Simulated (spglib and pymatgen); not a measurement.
**La$_{2}$Ga$_{5}$Au$_{3}$ in P-4m2**

Space group P-4m2 (No. 115); a = b = 4.480 Å, c = 10.965 Å, α = β = γ = 90.00°

```json
[
 {"atom": "La", "site": "2g", "symmetry": "2mm.", "x": "0.5000", "y": "0.0000", "z": "0.2570"},
 {"atom": "Ga", "site": "1b", "symmetry": "-4m2", "x": "0.5000", "y": "0.5000", "z": "0.0000"},
 {"atom": "Ga", "site": "1a", "symmetry": "-4m2", "x": "0.0000", "y": "0.0000", "z": "0.0000"},
 {"atom": "Ga", "site": "2g", "symmetry": "2mm.", "x": "0.0000", "y": "0.5000", "z": "0.1277"},
 {"atom": "Ga", "site": "1d", "symmetry": "-4m2", "x": "0.0000", "y": "0.0000", "z": "0.5000"},
 {"atom": "Au", "site": "2g", "symmetry": "2mm.", "x": "0.0000", "y": "0.5000", "z": "0.3559"},
 {"atom": "Au", "site": "1c", "symmetry": "-4m2", "x": "0.5000", "y": "0.5000", "z": "0.5000"}
]
```

Problem. Describe the stacking of atomic layers parallel to (001) and the surface mesh of an ideal cut.

Solution. Surface mesh 4.480 Å × 4.480 Å, angle 90.0°, area 20.07 Å². The stacking repeats (up to a lateral shift) every 10.965 Å. Layers (atoms within 0.1 Å grouped), per mesh:

| layer | height (Å) | atoms | gap to next (Å) |
|---|---|---|---|
| 1 | 0.00 | Au Ga | 1.58 |
| 2 | 1.58 | Au | 1.08 |
| 3 | 2.66 | La | 1.42 |
| 4 | 4.08 | Ga | 1.40 |
| 5 | 5.48 | Ga2 | 1.40 |
| 6 | 6.88 | Ga | 1.42 |
| 7 | 8.30 | La | 1.08 |
| 8 | 9.38 | Au | 1.58 |

Structure: Materials Project mp-1223453, relaxed with DFT. By spglib and pymatgen, symprec 0.01 Å.
